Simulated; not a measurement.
Consider Na2SrCaI6 (perovskite-derived) (P4/mmm).

The structure is tetragonal, space group P4/mmm (No. 123). The conventional cell has a = 6.264 Å, b = 6.264 Å, c = 12.479 Å, α = 90.00°, β = 90.00°, γ = 90.00°. Nearest to Na lie 8 I at 4.34 to 4.43 Å. Nearest to Ca lie 6 I at 3.04 to 3.13 Å. Nearest to Sr lie 6 I at 3.13 to 3.20 Å. Nearest to I lie 1 Ca at 3.04 Å and 1 Sr at 3.20 Å. Nearest to I lie 2 Ca at 3.13 Å. I has 2 Sr at 3.13 Å nearest. It derives from NaCaI3. Farther neighbours and most contacts between anions are not listed.

```yaml
crystal:
  lattice:
    - [6.26413, 0.00000, 0.00000]
    - [0.00000, 6.26413, 0.00000]
    - [0.00000, 0.00000, 12.47883]
  atoms:
    - { symbol: Na, position: [0.00000, 0.00000, 0.75970] }
    - { symbol: Na, position: [0.00000, 0.00000, 0.24030] }
    - { symbol: Ca, position: [0.50000, 0.50000, 0.00000] }
    - { symbol: Sr, position: [0.50000, 0.50000, 0.50000] }
    - { symbol: I, position: [0.50000, 0.50000, 0.75679] }
    - { symbol: I, position: [0.50000, 0.50000, 0.24321] }
    - { symbol: I, position: [0.50000, 0.00000, 0.00000] }
    - { symbol: I, position: [0.50000, 0.00000, 0.50000] }
    - { symbol: I, position: [0.00000, 0.50000, 0.00000] }
    - { symbol: I, position: [0.00000, 0.50000, 0.50000] }
```

The structure was relaxed with PBE-D3(BJ). The runs that relaxed it are not among those shown. Spin-orbit coupling is left out unless a run names it. PAW set soft_2, made with PBE.

Gaps computed with an electronic-structure code without a self-energy: PBE 2.38 eV and HSE06 3.32 eV.

Estimate the G0W0@PBE gap with 2×2×2 mesh, 949 empty bands, screening to 90 eV, default PAW files.

About 4.11 eV: on its mesh the run moves the gap from 2.37 eV by +1.74 eV. A band edge moves to another state on the way. Among the scalar-relativistic levels given, HSE06 is nearest (−0.79 eV). Bands and cutoff are finite, so the gap is not at the basis limit. The miss can reach some tenths of an eV and take either sign; the mesh is an error of its own. The 2×2×2 mesh is coarse for this cell (its supercell is 13 Å along the shortest edge). The RPA ε∞ on it, from the PBE start, is 2.97 and 3.15; such meshes misread the long-range screening, most where the gap is narrow. The many-body steps are scalar-relativistic: spin-orbit coupling is not in them.

Measured cost of this study's runs, whether or not they are used above (Na2SrCaI6, 10 atoms, cutoff 420 eV), all on 4 threads of Arm Neoverse V2, shared host:

| run | level | k-mesh | empty bands | screening cutoff | frequencies | wall time |
| --- | --- | --- | --- | --- | --- | --- |
| SCF and bands | PBE | 4×4×2 | – | – | – | 36 s |
| G0W0 | PBE | 2×2×2 | 949 | 90 eV | contour deformation | 13 min |
| SCF and bands | HSE06 | 2×2×2 | – | – | – | 2.8 min |

[Paths, hosts, dates, memory and timing lines, banners, echoed tables and standing remarks are left out of the program output.]

[Logs are printed without paths, hosts, clocks, repeated set-up lines and the standing remarks that a program may print on its own settings, such as how far it seeks lower states.]

[Runs of the session that timed out or met a known fault of the program may be left out.]

[Cells called generated may have been cut or substituted from an entry of the Crystallography Open Database or the Materials Project.]

[Hosts, paths, dates, database ids (printed as entryN), source tags and the programs' standing remarks are cut or masked in the printed files.]
